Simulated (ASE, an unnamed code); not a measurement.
LiF (rock salt), cell Li32F32, started from the crystal, target 300 K and zero pressure, same cell contents at two levels. Level A: the machine-learned potential CHGNet 0.3.0 (ASE), 4.5 ps [in the run: it stayed crystalline; mean temperature 300 K (target 300 K)]. Level B: PBEsol (unnamed code), 4.5 ps; it ended at a mean pressure of -0.4 GPa and 283 K.

The cell was prepared with CHGNet: settle: 1200 steps of 1.5 fs, 300 K, Langevin with a Berendsen-type barostat every 10 steps; hold: 300 steps, 300 K, NVT (Langevin) at the mean cell. DFT then ran 330 Langevin steps, with the cell rescaled towards the target pressure between stages. The cell wasn't fully relaxed to the target pressure: the run's mean is -0.4 GPa. A crystal that survives a few picoseconds in a small periodic cell needn't be the stable phase at this temperature. Nuclei are classical, so zero-point motion is missing. On the run's last frame a denser k-mesh moved the forces by 0.004 eV/Å rms, the static pressure by -0.18 GPa and the free energy by -3 meV/atom, which is about how far such values are converged. Warnings of the run: stress scf threshold loose, symmetry auto disabled.

```
Quantity                                                                                                         Result
--------------------------------------------------  -------------------------------------------------------------------
volume per atom                                                                                                  9.0 Å³
density                                                                                                      2.41 g/cm³
first peak of g(F-F)                                                                                 2.92 Å, height 6.1
first peak of g(F-Li)                                                                                2.03 Å, height 5.6
first minimum of g(F-Li)                                                   near 2.9 Å (within a stretch where g is nil)
first peak of g(Li-Li)                                                                               2.93 Å, height 4.9
coordination of F (to each level's first minimum)                                                   6.00 (6-fold 100 %)
coordination of Li (to each level's first minimum)                                                  6.00 (6-fold 100 %)
F-Li-F angle                                                              mean 106°, spread 33°, most frequent near 88°
Li-F-Li angle                                                             mean 106°, spread 33°, most frequent near 88°
state                                               no diffusion is seen within 4.5 ps, and the crystal keeps its order
```

Task: Given the cheap level's results, predict those of level B.

Result: 
The volume per atom is 8.4 Å³. The density is 2.56 g/cm³ and the first peak of g(F-F) comes out as 2.87 Å, height 7.4. The first peak of g(F-Li) comes out as 2.01 Å, height 6.4, the first minimum of g(F-Li) is near 2.7 Å (within a stretch where g is nil) and the first peak of g(Li-Li) is 2.87 Å, height 5.9. The coordination of F (to each level's first minimum) is 6.00 (6-fold 100 %) and the coordination of Li (to each level's first minimum) comes out as 6.00 (6-fold 100 %). The F-Li-F angle is mean 106°, spread 33°, most frequent near 88°. The Li-F-Li angle is mean 107°, spread 34°, most frequent near 88° and the state is no diffusion is seen within 4.5 ps, and the crystal keeps its order.
